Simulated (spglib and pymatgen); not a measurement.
This cell was written in a non-standard basis with a shifted origin.

```cif
data_K8Sb8
_chemical_formula_sum 'K8 Sb8'
_space_group_name_H-M_alt 'P 1'
_space_group_IT_number 1
_cell_length_a 13.48760
_cell_length_b 6.99911
_cell_length_c 14.16423
_cell_angle_alpha 119.613
_cell_angle_beta 137.416
_cell_angle_gamma 90.000
loop_
_space_group_symop_operation_xyz
  'x, y, z'
loop_
_atom_site_label
_atom_site_type_symbol
_atom_site_fract_x
_atom_site_fract_y
_atom_site_fract_z
_atom_site_occupancy
K1 K 0.45420 0.29050 0.07617 1
K2 K 0.63430 0.83346 0.05328 1
K3 K 0.03658 0.13848 0.59121 1
K4 K 0.53658 0.30554 0.59121 1
K5 K 0.95420 0.12344 0.07617 1
K6 K 0.35648 0.89428 0.61410 1
K7 K 0.85648 0.59552 0.61410 1
K8 K 0.13430 0.53470 0.05328 1
Sb1 Sb 0.28110 0.13749 0.15624 1
Sb2 Sb 0.94254 0.70023 0.15379 1
Sb3 Sb 0.54824 0.72875 0.51359 1
Sb4 Sb 0.78110 0.43659 0.15624 1
Sb5 Sb 0.70968 0.99239 0.51114 1
Sb6 Sb 0.20968 0.29149 0.51114 1
Sb7 Sb 0.04824 0.56003 0.51359 1
Sb8 Sb 0.44254 0.86895 0.15379 1
```

Q: What is the symmetry of this crystal? Give space group, standard cell and sites.

A: Monoclinic, point group 2/m, Pearson symbol mP16; the primitive cell holds 16 atoms. Sites, in one of the equivalent choices of origin:

Space group P2₁/c (No. 14); a = 7.2270 Å, b = 6.9991 Å, c = 13.4876 Å, α = γ = 90.00°, β = 115.04°

```tsv
atom	site	symmetry	x	y	z
K	4e	1	0.7804	0.1006	0.1693
K	4e	1	0.2425	0.3335	0.0337
Sb	4e	1	0.3226	0.1005	0.2868
Sb	4e	1	0.3201	0.8344	0.1230
```

Coordinates from mp-1536 of the Materials Project (computed, not measured). (spglib and pymatgen; tolerance 0.01 Å.)
